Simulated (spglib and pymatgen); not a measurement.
## Na4BeAlSi4ClO12: a form to analyse

A powder of Na4BeAlSi4ClO12 is tetragonal.

Simulated powder pattern, Cu Kα, λ = 1.54184 Å (kinematic, ideal powder, no thermal factors, no anomalous dispersion; the 18 strongest lines at most, above 1 %, up to 2θ = 90°):

| 2θ (°) | I/Imax (%) |
|---|---|
| 14.16 | 34 |
| 19.82 | 6.4 |
| 24.55 | 33 |
| 24.87 | 100 |
| 35.31 | 18 |
| 37.93 | 11 |
| 38.29 | 6.5 |
| 38.51 | 9.9 |
| 42.95 | 10 |
| 43.41 | 14 |
| 43.93 | 14 |
| 44.00 | 8.5 |
| 46.27 | 5.0 |
| 48.39 | 5.1 |
| 53.46 | 6.6 |
| 59.09 | 8.8 |
| 63.18 | 5.4 |
| 64.72 | 5.3 |

Task: What lattice and cell parameters give these lines?

Result: Centring I, a = b = 8.7315 Å, c = 8.9594 Å, α = β = γ = 90.00°. Lines: 14.16° (101), 19.82° (002), 24.55° (112), 24.87° (121)+(211), 35.31° (222), 37.93° (213)+(123), 38.29° (132)+(312), 38.51° (231)+(321), 42.95° (114), 43.41° (303), 43.93° (141)+(411), 44.00° (330), 46.27° (402), 48.39° (323)+(233), 53.46° (431)+(341), 59.09° (404), 63.18° (424)+(244), 64.72° (235)+(325). The structure behind the pattern has space group I-4 (No. 82); the lines alone need not fix it.

Structure: Materials Project mp-23151, relaxed with DFT. By spglib and pymatgen, symprec 0.01 Å.
